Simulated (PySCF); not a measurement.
Gas-phase reaction: AlF2 + Cl + AlCl3 ⇌ 2 AlCl2F

Method: PySCF energies plus ideal-gas RRHO corrections (1 bar). Table values come from the NASA 1993 polynomials. After a fit of one offset per element over all species, the range-separated, M06-2X, PBE0/def2-QZVP and CCSD(T)/def2-TZVPP enthalpies, where run, lie to one side of the table for AlF2 (+60 kJ/mol): a fault of the table's entry, another state or a shared error of the levels is possible; this was not checked at source. † marks an energy on the PBE0/def2-TZVP geometry and frequencies. Open shells (unrestricted): AlF2 (multiplicity 2), Cl (multiplicity 2); the rest are closed-shell singlets. Spin-orbit splitting is ignored; it lowers the true energy and changes the entropy of Cl. For this reaction the table lies outside the span of B3LYP, CCSD(T), M06-2X, MP2, PBE0, r2SCAN, ωB97M-V, ωB97X-V in their largest bases here; which side is off was not settled. The table's entry may be an old estimate for AlF2, AlCl3, AlCl2F (not checked at source).

BLYP/def2-TZVP† gives ΔH°(298 K) = -454.2 kJ.

**Question.** What does PBE0/def2-QZVP† give, and where does the table lie?

**Answer.** PBE0/def2-QZVP†: -474.2 kJ. Table: -423.7 kJ.
